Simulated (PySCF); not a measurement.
Gas-phase reaction: 2 InF + InCl3 = 3 InCl + 2 F

Method: PySCF energies plus ideal-gas RRHO corrections (1 bar). † marks an energy on the PBE0/def2-TZVP geometry and frequencies; other levels use their own. MP2 freezes the core. Open shells (unrestricted): F (multiplicity 2, electronic degeneracy 6); the rest are closed-shell singlets. Spin-orbit splitting is ignored; it lowers the true energy and changes the entropy of F. B3LYP is the form with VWN-RPA correlation. In: scalar-relativistic def2 core potential, no spin-orbit coupling. MP2 isn't extrapolated to the basis-set limit; its ΔH°(298 K) is 743.0 kJ in def2-SVP and 755.2 kJ in def2-TZVPP. The harmonic model lacks anharmonicity and excited electronic states, which grow with temperature; levels with a mode under 35 cm⁻¹ are left out. Soft modes under 120 cm⁻¹ make the harmonic entropy rough for InCl3.

ΔH° and ΔS° at 298 K: B3LYP/def2-TZVP† 685 kJ, 252 J/K; MP2/def2-TZVPP† 755 kJ, 252 J/K; PBE/def2-SVP 728 kJ, 250 J/K; PBE/def2-TZVP† 744 kJ, 252 J/K.

### Question
With the heat capacities included, give log10 K (1 bar) at 600, 800, 1200, 1600, 2500 K from B3LYP/def2-TZVP†, MP2/def2-TZVPP†, PBE/def2-SVP, PBE/def2-TZVP†.

### Answer
| T (K) | B3LYP/def2-TZVP† | MP2/def2-TZVPP† | PBE/def2-SVP | PBE/def2-TZVP† |
|---|---|---|---|---|
| 600 | -46.4 | -52.5 | -50.3 | -51.5 |
| 800 | -31.5 | -36.1 | -34.4 | -35.3 |
| 1200 | -16.6 | -19.7 | -18.6 | -19.2 |
| 1600 | -9.2 | -11.5 | -10.7 | -11.1 |
| 2500 | -1.2 | -2.7 | -2.2 | -2.4 |
